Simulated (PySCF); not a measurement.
Gas-phase reaction: ZrOCl₂ + 2 HCl = ZrCl₄.H₂O

Computed with PySCF (xtb for GFN2) and rigid-rotor harmonic-oscillator thermochemistry at 1 bar. † marks an energy on the PBE0/def2-TZVP geometry and frequencies; other levels use their own. CCSD(T) freezes the core. All species are closed-shell singlets. B3LYP is the form with VWN-RPA correlation. Zr: scalar-relativistic def2 core potential, no spin-orbit coupling. Adducts (ZrCl₄.H₂O) have no counterpoise correction, and HF, PBE, BLYP, B3LYP and PBE0 lack dispersion. ZrOCl₂, ZrCl₄.H₂O: computed as isolated molecules; such fragments, hydroxides, amides, oligomers or adducts are transient or little studied in the gas. CCSD(T) isn't extrapolated to the basis-set limit. The harmonic model lacks anharmonicity and excited electronic states, which grow with temperature; levels with a mode under 35 cm⁻¹ are left out. Soft modes under 120 cm⁻¹ make the harmonic entropy rough for ZrOCl₂, ZrCl₄.H₂O. Warning, large T1 diagnostic: ZrOCl₂ (CCSD(T)/def2-SVP†).

ΔH° and ΔS° at 298 K: B3LYP/def2-TZVP† -345 kJ, -272 J/K; CCSD(T)/def2-SVP† -385 kJ, -272 J/K; GFN2-xTB -598 kJ, -251 J/K; HF/def2-TZVP† -385 kJ, -272 J/K; M06-2X/def2-TZVP† -400 kJ, -272 J/K; PBE/def2-TZVP† -343 kJ, -272 J/K.

Q: With the heat capacities included, give log10 K (1 bar) at 500, 1000, 1400, 1800, 2000 K from B3LYP/def2-TZVP†, CCSD(T)/def2-SVP†, GFN2-xTB, HF/def2-TZVP†, M06-2X/def2-TZVP†, PBE/def2-TZVP†.

A: 
```csv
T (K),B3LYP/def2-TZVP†,CCSD(T)/def2-SVP†,GFN2-xTB,HF/def2-TZVP†,M06-2X/def2-TZVP†,PBE/def2-TZVP†
500,21.9,26.1,49.5,26.1,27.7,21.8
1000,4.3,6.3,18.6,6.3,7.1,4.2
1400,-0.7,0.8,10.0,0.8,1.4,-0.7
1800,-3.3,-2.2,5.2,-2.2,-1.7,-3.4
2000,-4.2,-3.2,3.6,-3.2,-2.8,-4.3
```
